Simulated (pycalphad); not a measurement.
All values are pycalphad results on the COST 507 light-alloy database (1999) (1 atm), not direct measurements. The data set is of 1999 and partly superseded. Diffusion is slow at the low end, where real alloys seldom reach equilibrium.

### Question
How does the equilibrium phase assembly of Zr-8.14Al (at.%) change on cooling from 2300 K to 500 K?

### Answer
```csv
T (K),phases above,phases below
2023.9,liquid,bcc + liquid
1876.1,bcc + liquid,bcc
1195.9,bcc,bcc + hcp
1186.4,bcc + hcp,hcp
1037.5,hcp,ALZR3 + hcp
```
Changes were sought between steps of 40 K, so a narrower field can be missed.

Database names, with the compositions (at.%) that they take in these runs: ALZR3: Zr 75 Al 25.
